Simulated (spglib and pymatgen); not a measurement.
```
Ta5Ge3
1.0
   -5.05665     5.05665     2.58091
    5.05665    -5.05665     2.58091
    5.05665     5.05665    -2.58091
Ta Ge
10 6
Cartesian
  2.25820   0.75607   0.00000
  2.79845   4.30058   2.58091
  4.30058  -2.79845   2.58090
  0.75607   7.85510   0.00000
  2.25820  -0.75607   2.58090
  2.79845   5.81272   0.00000
  4.30058   2.79845   0.00000
  0.75607   2.25820   2.58091
  0.00000   5.05665   1.29045
  5.05665   0.00000   1.29045
  6.74153   1.68488   0.00000
 -1.68488   3.37177   2.58091
  3.37177   1.68488   2.58090
  1.68488   3.37177   0.00000
  0.00000   0.00000   1.29045
  0.00000   0.00000   3.87136
```

Problem. Give the reciprocal lattice vectors (with 2π) and the volume of the Brillouin zone.

Solution. rows in 1/Å:
```
0.0000  0.6213  1.2172
0.6213  0.0000  1.2172
0.6213  0.6213  0.0000
```

Zone volume 0.9397 Å⁻³.

Problem. Reduce the Γ-centred 10×10×10 Monkhorst–Pack mesh by symmetry and time reversal: how many points are left?

Solution. 102 of 1000.

The structure is the DFT-relaxed one (GGA, GGA+U or r2SCAN) of Materials Project entry mp-17615. Worked out with spglib and pymatgen to 0.01 Å.
